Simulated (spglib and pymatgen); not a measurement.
Li$_{6}$Br$_{3}$N in P2₁/c

Space group P2₁/c (No. 14); a = 6.189 Å, b = 6.314 Å, c = 10.845 Å, α = 90.00°, β = 124.44°, γ = 90.00°

| atom | site | symmetry | x | y | z |
|---|---|---|---|---|---|
| Li | 4e | 1 | 0.2989 | 0.0706 | 0.1974 |
| Li | 4e | 1 | 0.7848 | 0.1689 | 0.0355 |
| Li | 4e | 1 | 0.0860 | 0.2658 | 0.4215 |
| Br | 4e | 1 | 0.2495 | 0.4794 | 0.2575 |
| Br | 2d | -1 | 0.5000 | 0.0000 | 0.5000 |
| N | 2a | -1 | 0.0000 | 0.0000 | 0.0000 |

Q: Do the factor-group analysis of the Γ-point phonons.

A: Point group 2/m, 20 atoms in the primitive cell, 60 modes. Γ = 12Ag + 12Bg + 18Au + 18Bu. Acoustic: Au + 2Bu. IR active: 17Au + 16Bu. Raman active: 12Ag + 12Bg. Silent: none. (Labels as in phonopy's character tables, standard setting.)

Coordinates from mp-569085 of the Materials Project (computed, not measured). By spglib and pymatgen, symprec 0.01 Å.
